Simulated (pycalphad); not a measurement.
All values are pycalphad results on the COST 507 light-alloy database (1999) (1 atm), not direct measurements. The database dates from 1999; later assessments differ in places, in temperatures and in the compounds included. Amounts are mole fractions of atoms.

**Question.** Give the equilibrium state of W-1.832Al (wt.%) at 2050 K.

**Answer.** 
```
T = 2050.00 K, P = 101325 Pa, N = 1 mol of atoms
G = -126755 J/mol, H = 49483 J/mol, S = 85.97 J/(mol K)  (SER reference)
chemical potentials (J/mol): W -125498, Al -136643
phase             fraction       x(W)      x(Al)
BCC_A2              0.9592     0.9140     0.0860
LIQUID              0.0408     0.2567     0.7433
```

**Question.** Give the equilibrium state of W-1.832Al (wt.%) at 1250 K.

**Answer.** 
```
T = 1250.00 K, P = 101325 Pa, N = 1 mol of atoms
G = -63758 J/mol, H = 24698 J/mol, S = 70.76 J/(mol K)  (SER reference)
chemical potentials (J/mol): W -63023, Al -69540
phase             fraction       x(W)      x(Al)
BCC_A2              0.9943     0.8911     0.1089
AL4W                0.0057     0.2000     0.8000
```

Database names, with the compositions (at.%) that they take in these runs: AL4W: Al 80 W 20. BCC_A2 is bcc.
